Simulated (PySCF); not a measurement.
C2H6BrFO2Si, singlet, at a GFN2-xTB geometry, atoms displaced at random by about 0.08 Å a coordinate; PySCF with TPSS/STO-3G, gradient.

Here is a job for PySCF.
```python
from pyscf import gto, scf, dft

mol = gto.M(
    atom='''
C    -3.081072   -1.375175    1.253632
C    -1.731719   -0.321095    1.301348
O    -0.770081   -0.973780    0.634414
Si    0.749050   -0.323222    0.315453
O     1.693974   -1.493724    0.198432
F     1.208693    0.767611    1.509361
Br    0.549487    1.001552   -1.347667
H    -4.111494   -1.069988    1.412489
H    -2.966286   -1.897109    0.417816
H    -2.635901   -2.117107    1.926539
H    -1.802134    0.241216    2.056299
H    -2.250494    0.420007    0.392714
H     1.746359   -2.211193    0.487828
''',
    basis='sto-3g',
    charge=0,
    spin=0,
    verbose=4,
)

mf = dft.RKS(mol)
mf.xc = 'tpss'
mf.conv_tol = 1e-11
mf.kernel()
g = mf.nuc_grad_method()
grad = g.kernel()
```

Task: Predict the main parts of the log of this PySCF run.

Result: 
```
PySCF version 2.14.0

[INPUT] verbose = 4
[INPUT] num. atoms = 13
[INPUT] num. electrons = 92
[INPUT] charge = 0
[INPUT] spin (= nelec alpha-beta = 2S) = 0
[INPUT] symmetry False subgroup None
[INPUT] Mole.unit = angstrom
[INPUT] Symbol           X                Y                Z      unit          X                Y                Z       unit  Magmom
[...]
nuclear repulsion = 667.15535733022
number of shells = 34
number of NR pGTOs = 174
number of NR cGTOs = 58
basis = sto-3g
ecp = {}

******** <class 'pyscf.dft.rks.RKS'> ********
method = RKS
initial guess = minao
damping factor = 0
level_shift factor = 0
DIIS = <class 'pyscf.scf.diis.CDIIS'>
diis_start_cycle = 1
diis_space = 8
diis_damp = 0
SCF conv_tol = 1e-11
SCF conv_tol_grad = None
SCF max_cycles = 50
direct_scf = True
direct_scf_tol = 1e-13
XC library pyscf.dft.libxc version 7.1.2
    S. Lehtola, C. Steigemann, M. J. T. Oliveira, and M. A. L. Marques,  SoftwareX 7, 1–5 (2018)
XC functionals = tpss
    J. Tao, J. P. Perdew, V. N. Staroverov, and G. E. Scuseria,  Phys. Rev. Lett. 91, 146401 (2003)
    J. P. Perdew, J. Tao, V. N. Staroverov, and G. E. Scuseria,  J. Chem. Phys. 120, 6898 (2004)
    J. Tao, J. P. Perdew, V. N. Staroverov, and G. E. Scuseria,  Phys. Rev. Lett. 91, 146401 (2003)
    J. P. Perdew, J. Tao, V. N. Staroverov, and G. E. Scuseria,  J. Chem. Phys. 120, 6898 (2004)
radial grids:
    Treutler-Ahlrichs [JCP 102, 346 (1995); DOI:10.1063/1.469408] (M4) radial grids

becke partition: Becke, JCP 88, 2547 (1988); DOI:10.1063/1.454033
pruning grids: <function nwchem_prune>
grids dens level: 3
symmetrized grids: False
atomic radii adjust function: <function treutler_atomic_radii_adjust>
small_rho_cutoff = 0
Set gradient conv threshold to 3.16228e-06
Initial guess from minao.
tot grids = 169120
init E= -3155.29205240194
[...]
cycle= 1 E= -3157.3718237631  delta_E= -2.08  |g|= 0.86  |ddm|= 4.52
[...]
cycle= 2 E= -3157.31996291478  delta_E= 0.0519  |g|= 0.988  |ddm|=  2.9
[...]
cycle= 3 E= -3157.63897971962  delta_E= -0.319  |g|= 0.136  |ddm|= 1.75
[...]
cycle= 4 E= -3157.64559138475  delta_E= -0.00661  |g|= 0.0527  |ddm|= 0.369
[...]
cycle= 5 E= -3157.6465390335  delta_E= -0.000948  |g|= 0.0122  |ddm|= 0.0995
[...]
cycle= 6 E= -3157.64659607595  delta_E= -5.7e-05  |g|= 0.00309  |ddm|= 0.0281
[...]
cycle= 7 E= -3157.64659873232  delta_E= -2.66e-06  |g|= 0.00158  |ddm|= 0.00732
[...]
cycle= 8 E= -3157.64659965399  delta_E= -9.22e-07  |g|= 0.000174  |ddm|= 0.0029
[...]
cycle= 9 E= -3157.64659966242  delta_E= -8.43e-09  |g|= 7.56e-05  |ddm|= 0.000398
[...]
cycle= 10 E= -3157.64659966465  delta_E= -2.24e-09  |g|= 7.89e-06  |ddm|= 0.000142
[...]
cycle= 11 E= -3157.64659966467  delta_E= -1.82e-11  |g|= 3.37e-06  |ddm|= 1.96e-05
[...]
cycle= 12 E= -3157.64659966468  delta_E= -8.19e-12  |g|= 3.64e-07  |ddm|= 5.39e-06
[...]
Extra cycle  E= -3157.64659966467  delta_E= 7.28e-12  |g|= 3.5e-07  |ddm|= 1.43e-06
converged SCF energy = -3157.64659966467

******** <class 'pyscf.grad.rks.Gradients'> for <class 'pyscf.dft.rks.RKS'> ********
unit = Eh/Bohr
grid_response = False
--------------- RKS gradients ---------------
         x                y                z
0 C    -0.0777969268    -0.0363352558    -0.1021994581
1 C     0.1798869811     0.0334559451     0.2512176303
2 O    -0.0724580572     0.0647475943     0.0003433038
3 Si     0.0478106102    -0.0846007249    -0.0635350114
4 O    -0.0350861921    -0.3810928449     0.1970003678
5 F     0.0035159507     0.0224093676     0.0085683949
6 Br    -0.0007336018    -0.0201568640     0.0434686755
7 H     0.0041199696    -0.0111644461    -0.0118311909
8 H    -0.0030766690     0.0427821132     0.1132037737
9 H     0.0279216911     0.0096036976    -0.0274632018
10 H    -0.0177454752    -0.1042988774    -0.1743974087
11 H    -0.0276601207     0.0138185509    -0.0529362535
12 H    -0.0287367425     0.4504550518    -0.1814157707
----------------------------------------------
```
